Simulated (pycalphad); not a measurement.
An equivalent pycalphad script:

```python
from pycalphad import Database, equilibrium, calculate, variables as v
import numpy as np
db = Database('COST507.tdb')
comps = ['ZN', 'SN', 'VA']
phases = ['BCT_A5', 'HCP_ZN', 'LIQUID']
eq = equilibrium(db, comps, phases, {v.X('SN'): 0.0042, v.T: np.arange(850, 299, -10), v.P: 101325, v.N: 1}, output=['HM', 'SM'])
```

CALPHAD calculation (pycalphad, COST 507 light-alloy database (1999)), 1 atm. The database dates from 1999; later assessments differ in places, in temperatures and in the compounds included. Phase fractions are per mole of atoms.

Results at three of the temperatures:

```
T = 750.00 K, P = 101325 Pa, N = 1 mol of atoms
G = -38388 J/mol, H = 19996 J/mol, S = 77.85 J/(mol K)  (SER reference)
chemical potentials (J/mol): Zn -38243, Sn -72813
phase             fraction      x(Zn)      x(Sn)
LIQUID              1.0000     0.9958     0.0042
```

```
T = 720.00 K, P = 101325 Pa, N = 1 mol of atoms
G = -36072 J/mol, H = 19056 J/mol, S = 76.57 J/(mol K)  (SER reference)
chemical potentials (J/mol): Zn -35936, Sn -68342
phase             fraction      x(Zn)      x(Sn)
LIQUID              1.0000     0.9958     0.0042
```

```
T = 370.00 K, P = 101325 Pa, N = 1 mol of atoms
G = -15624 J/mol, H = 1848 J/mol, S = 47.22 J/(mol K)  (SER reference)
chemical potentials (J/mol): Zn -15609, Sn -19165
phase             fraction      x(Zn)      x(Sn)
HCP_ZN              0.9958     1.0000   3.46e-05
BCT_A5              0.0042     0.0030     0.9970
```

Changes of the phase set, refined by bisection:

| T (°C) | phases above | phases below |
|---|---|---|
| 417.4 | liquid | hcp (Zn) + liquid |
| 198.5 | hcp (Zn) + liquid | bct (Sn) + hcp (Zn) |

HCP_ZN is hcp (Zn); BCT_A5 is bct (Sn).
